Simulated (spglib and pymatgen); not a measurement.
# LiLaSO structure problem

A powder of LiLaSO is tetragonal.

Simulated powder pattern, Cu Kα, λ = 1.54184 Å (kinematic, ideal powder, no thermal factors, no anomalous dispersion; the 18 strongest lines at most, above 1 %, up to 2θ = 90°):

```tsv
2θ (°)	I/Imax (%)
10.08	73
24.35	36
30.15	100
31.46	36
33.12	8.9
37.70	8.6
38.05	6.7
44.44	13
45.09	22
46.33	7.0
47.21	7.0
51.90	10
52.71	20
55.20	35
62.69	7.0
65.67	6.7
73.94	7.3
88.98	9.3
```

Problem. Index the lines and give the lattice centring and cell parameters.

Solution. Centring P, a = 4.021 Å, b = 4.021 Å, c = 8.772 Å, α = 90.00°, β = 90.00°, γ = 90.00°. Lines: 10.08° (001), 24.35° (101), 30.15° (102), 31.46° (110), 33.12° (111), 37.70° (112), 38.05° (103), 44.44° (113), 45.09° (200), 46.33° (201), 47.21° (104), 51.90° (211), 52.71° (114), 55.20° (212), 62.69° (204), 65.67° (220), 73.94° (302), 88.98° (314). The structure behind the pattern has space group P4/nmm, origin choice 1 (No. 129); the lines alone need not fix it.

Structure: Materials Project mp-1147554, relaxed with DFT. (spglib and pymatgen; tolerance 0.01 Å.)
